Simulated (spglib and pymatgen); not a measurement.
Space group P321 (No. 150); a = 9.329 Å, b = 9.329 Å, c = 5.257 Å, α = 90.00°, β = 90.00°, γ = 120.00°

```csv
atom,site,symmetry,x,y,z
Yb,3f,.2.,0.7160,0.7160,0.5000
Yb,3e,.2.,0.0000,0.6296,0.0000
Te,2d,3..,0.3333,0.6667,0.4914
Te,1a,32.,0.0000,0.0000,0.0000
O,6g,1,0.2484,0.4681,0.2899
O,6g,1,0.5542,0.1367,0.2973
O,6g,1,0.1970,0.1140,0.2066
```

The cell is strained by -3 % along [100]; perpendicular directions and fractional coordinates are kept.

Task: Which space group has the crystal after this change?

Result: Monoclinic, point group 2 (order 2, from 6), Pearson symbol mS54. Geometry alone; nothing is said of energy. Sites in one of the equivalent settings:

Space group C2 (No. 5); a = 16.159 Å, b = 9.049 Å, c = 5.257 Å, α = β = γ = 90.00°

```json
[
 {"atom": "Yb", "site": "4c", "symmetry": "1", "x": "0.1420", "y": "0.1420", "z": "0.5000"},
 {"atom": "Yb", "site": "2b", "symmetry": "2", "x": "0.5000", "y": "0.2160", "z": "0.5000"},
 {"atom": "Yb", "site": "4c", "symmetry": "1", "x": "0.3148", "y": "0.3148", "z": "0.0000"},
 {"atom": "Yb", "site": "2a", "symmetry": "2", "x": "0.0000", "y": "0.3704", "z": "0.0000"},
 {"atom": "Te", "site": "4c", "symmetry": "1", "x": "0.3333", "y": "0.0000", "z": "0.4914"},
 {"atom": "Te", "site": "2a", "symmetry": "2", "x": "0.0000", "y": "0.0000", "z": "0.0000"},
 {"atom": "O", "site": "4c", "symmetry": "1", "x": "0.1098", "y": "0.3583", "z": "0.7101"},
 {"atom": "O", "site": "4c", "symmetry": "1", "x": "0.2659", "y": "0.4856", "z": "0.7101"},
 {"atom": "O", "site": "4c", "symmetry": "1", "x": "0.3758", "y": "0.1561", "z": "0.2899"},
 {"atom": "O", "site": "4c", "symmetry": "1", "x": "0.2771", "y": "0.1404", "z": "0.7027"},
 {"atom": "O", "site": "4c", "symmetry": "1", "x": "0.0683", "y": "0.5141", "z": "0.2973"},
 {"atom": "O", "site": "4c", "symmetry": "1", "x": "0.2088", "y": "0.3455", "z": "0.2973"},
 {"atom": "O", "site": "4c", "symmetry": "1", "x": "0.0570", "y": "0.8600", "z": "0.2066"},
 {"atom": "O", "site": "4c", "symmetry": "1", "x": "0.4015", "y": "0.4845", "z": "0.2066"},
 {"atom": "O", "site": "4c", "symmetry": "1", "x": "0.0415", "y": "0.1555", "z": "0.2066"}
]
```

Coordinates from mp-8504 of the Materials Project (computed, not measured). (spglib and pymatgen; tolerance 0.01 Å.)
